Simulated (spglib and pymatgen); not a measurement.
```cif
data_Au4La2Si4
_chemical_formula_sum 'La2 Si4 Au4'
_space_group_name_H-M_alt 'I4/mmm'
_space_group_IT_number 139
_space_group_name_Hall '-I 4 2'
_cell_length_a 4.38377
_cell_length_b 4.38377
_cell_length_c 10.18659
_cell_angle_alpha 90.000
_cell_angle_beta 90.000
_cell_angle_gamma 90.000
loop_
_atom_site_label
_atom_site_type_symbol
_atom_site_symmetry_multiplicity
_atom_site_Wyckoff_symbol
_atom_site_fract_x
_atom_site_fract_y
_atom_site_fract_z
_atom_site_occupancy
La1 La 2 a 0.00000 0.00000 0.00000 1
Si1 Si 4 e 0.00000 0.00000 0.38418 1
Au1 Au 4 d 0.00000 0.50000 0.25000 1
```

List the strongest reflections for neutron radiation (λ = 1.5401 Å).

Simulated powder pattern, neutron, λ = 1.5401 Å (kinematic, ideal powder, no thermal factors, coherent scattering alone; the 30 strongest lines at most, above 1 %, up to 2θ = 90°):

```json
[
 {"2θ (°)": "17.39", "d (Å)": "5.093", "I/Imax (%)": "5.5", "hkl": "(002)"},
 {"2θ (°)": "22.05", "d (Å)": "4.027", "I/Imax (%)": "1.6", "hkl": "(101)"},
 {"2θ (°)": "33.34", "d (Å)": "2.684", "I/Imax (%)": "29", "hkl": "(103)"},
 {"2θ (°)": "33.81", "d (Å)": "2.648", "I/Imax (%)": "100", "hkl": "(112)"},
 {"2θ (°)": "35.20", "d (Å)": "2.547", "I/Imax (%)": "9.2", "hkl": "(004)"},
 {"2θ (°)": "41.14", "d (Å)": "2.192", "I/Imax (%)": "59", "hkl": "(200)"},
 {"2θ (°)": "44.97", "d (Å)": "2.013", "I/Imax (%)": "3.7", "hkl": "(202)"},
 {"2θ (°)": "46.08", "d (Å)": "1.968", "I/Imax (%)": "22", "hkl": "(114)"},
 {"2θ (°)": "49.27", "d (Å)": "1.848", "I/Imax (%)": "21", "hkl": "(105)"},
 {"2θ (°)": "53.94", "d (Å)": "1.698", "I/Imax (%)": "27", "hkl": "(213)+(006)"},
 {"2θ (°)": "55.23", "d (Å)": "1.661", "I/Imax (%)": "17", "hkl": "(204)"},
 {"2θ (°)": "59.58", "d (Å)": "1.550", "I/Imax (%)": "32", "hkl": "(220)"},
 {"2θ (°)": "62.28", "d (Å)": "1.489", "I/Imax (%)": "25", "hkl": "(116)"},
 {"2θ (°)": "62.58", "d (Å)": "1.483", "I/Imax (%)": "2.2", "hkl": "(222)"},
 {"2θ (°)": "66.06", "d (Å)": "1.413", "I/Imax (%)": "26", "hkl": "(215)"},
 {"2θ (°)": "67.77", "d (Å)": "1.381", "I/Imax (%)": "1.4", "hkl": "(107)"},
 {"2θ (°)": "70.02", "d (Å)": "1.342", "I/Imax (%)": "13", "hkl": "(303)+(206)"},
 {"2θ (°)": "70.30", "d (Å)": "1.338", "I/Imax (%)": "60", "hkl": "(312)"},
 {"2θ (°)": "71.13", "d (Å)": "1.324", "I/Imax (%)": "12", "hkl": "(224)"},
 {"2θ (°)": "74.42", "d (Å)": "1.273", "I/Imax (%)": "11", "hkl": "(008)"},
 {"2θ (°)": "78.46", "d (Å)": "1.218", "I/Imax (%)": "20", "hkl": "(314)"},
 {"2θ (°)": "80.86", "d (Å)": "1.187", "I/Imax (%)": "10", "hkl": "(305)"},
 {"2θ (°)": "82.45", "d (Å)": "1.168", "I/Imax (%)": "2.2", "hkl": "(217)"},
 {"2θ (°)": "84.56", "d (Å)": "1.145", "I/Imax (%)": "18", "hkl": "(323)+(226)"},
 {"2θ (°)": "88.76", "d (Å)": "1.101", "I/Imax (%)": "37", "hkl": "(208)"},
 {"2θ (°)": "89.28", "d (Å)": "1.096", "I/Imax (%)": "19", "hkl": "(400)"}
]
```

The structure is the DFT-relaxed one (GGA, GGA+U or r2SCAN) of Materials Project entry mp-11859. By spglib and pymatgen, symprec 0.01 Å.
